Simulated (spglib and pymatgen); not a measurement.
**Nd$_{3}$Si$_{2}$ClO$_{8}$ in C2/c**

Space group C2/c (No. 15); a = 14.117 Å, b = 6.395 Å, c = 8.747 Å, α = γ = 90.00°, β = 98.36°

```csv
atom,site,symmetry,x,y,z
Nd,8f,1,0.1853,0.3948,0.1710
Nd,4e,2,0.0000,0.0741,0.7500
Si,8f,1,0.1580,0.0542,0.5251
Cl,4e,2,0.0000,0.4745,0.2500
O,8f,1,0.1544,0.1127,0.3445
O,8f,1,0.3562,0.2613,0.3548
O,8f,1,0.2619,0.0574,0.0812
O,8f,1,0.0771,0.1273,0.0318
```

Q: Do the factor-group analysis of the Γ-point phonons.

A: Point group 2/m, 28 atoms in the primitive cell, 84 modes. Γ = 20Ag + 22Bg + 20Au + 22Bu. Acoustic: Au + 2Bu. IR active: 19Au + 20Bu. Raman active: 20Ag + 22Bg. Silent: none. (Labels as in phonopy's character tables, standard setting.)

The structure is the DFT-relaxed one (GGA, GGA+U or r2SCAN) of Materials Project entry mp-560830. By spglib and pymatgen, symprec 0.01 Å.
